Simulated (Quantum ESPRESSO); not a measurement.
A self-consistent single point of Na₂S (Fm-3m, 3 atoms in the cell) with Quantum ESPRESSO.

Method of the run: LDA (PZ), GBRV 1.5 ultrasoft (LDA) pseudopotentials (plane waves; Quantum ESPRESSO 7.5).

```
Na2S
1.0
    0.00000     3.33213     3.33213
    3.33213     0.00000     3.33213
    3.33213     3.33213     0.00000
Na S
2 1
Direct
  0.25000   0.25000   0.25000
  0.75000   0.75000   0.75000
  0.00000   0.00000   0.00000
```

Reference input (self-consistent single point, DFT, PBE, plane waves, GBRV 1.5 ultrasoft (PBE) pseudopotentials): ecutwfc = 40 Ry; ecutrho = 200 Ry; occupations = smearing; smearing = fermi-dirac; degauss = 0.00147 Ry; potentials = {Na: na_pbe_v1.5.uspp.F.UPF, S: s_pbe_v1.4.uspp.F.UPF}; K_POINTS = automatic 6 6 6 0 0 0; conv_thr = 1e-10 Ry; mixing_beta = 0.7. This run's input differs from it in these lines:

```diff
@@ -24,4 +24,4 @@
 ATOMIC_SPECIES
-Na    22.9898  na_pbe_v1.5.uspp.F.UPF
-S     32.0600  s_pbe_v1.4.uspp.F.UPF
+Na    22.9898  na_lda_v1.5.uspp.F.UPF
+S     32.0600  s_lda_v1.4.uspp.F.UPF
 CELL_PARAMETERS {angstrom}
```

Output, abridged:

```
     Self-consistent Calculation

     iteration #  1     ecut=    40.00 Ry     beta= 0.70

---- Real-time Memory Report at c_bands before calling an iterative solver
           118 MiB given to the printing process from OS
            31 MiB allocation reported by mallinfo(arena+hblkhd)
------------------

     Threshold (ethr) on eigenvalues was too large:
     Diagonalizing with lowered threshold

---- Real-time Memory Report at c_bands before calling an iterative solver
           132 MiB given to the printing process from OS
            37 MiB allocation reported by mallinfo(arena+hblkhd)
------------------

   [... lines left out ...]

---- Real-time Memory Report at c_bands before calling an iterative solver
           139 MiB given to the printing process from OS
            45 MiB allocation reported by mallinfo(arena+hblkhd)
------------------

     total energy              =    -214.58711671 Ry
     estimated scf accuracy    <          1.4E-10 Ry

     iteration # 11     ecut=    40.00 Ry     beta= 0.70

---- Real-time Memory Report at c_bands before calling an iterative solver
           139 MiB given to the printing process from OS
            45 MiB allocation reported by mallinfo(arena+hblkhd)
------------------
     End of self-consistent calculation

     the Fermi energy is     2.3138 ev

!    total energy              =    -214.58711671 Ry
     estimated scf accuracy    <          3.3E-11 Ry
     smearing contrib. (-TS)   =       0.00000000 Ry
     internal energy E=F+TS    =    -214.58711671 Ry

     convergence has been achieved in  11 iterations

     Forces acting on atoms (cartesian axes, Ry/au):

     atom    1 type  1   force =     0.00000000   -0.00000000    0.00000000
   [... zero for the other atoms too ...]

     Total force =     0.000000     Total SCF correction =     0.000000

          total   stress  (Ry/bohr**3)                   (kbar)     P=      -31.92
  -0.00021699   0.00000000   0.00000000          -31.92        0.00        0.00
   0.00000000  -0.00021699   0.00000000            0.00      -31.92        0.00
   0.00000000   0.00000000  -0.00021699            0.00        0.00      -31.92

   JOB DONE.
```

The run converged in 11 iterations. Against the reference run the pressure goes from -1.02 to -3.19 GPa and the gap on the mesh goes from 2.307 to 2.072 eV.

The starting cell has typed, rounded lattice constants, without a prior relaxation at this level. Its lattice was rescaled by a random factor within 2.5 % of one. With a pressure of about -3 GPa the cell is away from its equilibrium volume at this level.
